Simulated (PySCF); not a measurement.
Gas-phase reaction: BH2Cl + 2 Cl = BCl3 + H2

Energies from PySCF, thermal terms from the rigid-rotor harmonic-oscillator model, ideal gas at 1 bar. † marks an energy on the PBE0/def2-TZVP geometry and frequencies; other levels use their own. CCSD(T) freezes the core. Open shells (unrestricted): Cl (multiplicity 2, electronic degeneracy 6); the rest are closed-shell singlets. Spin-orbit splitting is ignored; it lowers the true energy and changes the entropy of Cl. BH2Cl: computed as isolated molecules; such fragments, hydroxides, amides, oligomers or adducts are transient or little studied in the gas. CCSD(T) isn't extrapolated to the basis-set limit; its ΔH°(298 K) is -534.5 kJ in def2-SVP and -549.5 kJ in def2-TZVPP. The harmonic model lacks anharmonicity and excited electronic states, which grow with temperature; levels with a mode under 35 cm⁻¹ are left out.

```csv
level,"ΔE electronic, kJ","ΔH°(298 K), kJ","ΔS°(298 K), J/K","ΔG°(1400 K), kJ"
CCSD(T)/def2-SVP†,-526,-534,-151,-331
HF/def2-TZVP†,-371,-380,-151,-176
M06-2X/def2-TZVP†,-563,-572,-151,-368
PBE/def2-SVP,-599,-607,-150,-405
PBE/def2-TZVP†,-584,-593,-151,-389
r2SCAN/def2-TZVP†,-578,-587,-151,-383
ωB97M-V/def2-TZVP†,-570,-579,-151,-375
```
ΔH° is lowest at PBE/def2-SVP and highest at HF/def2-TZVP†. No reference value is set beside these.
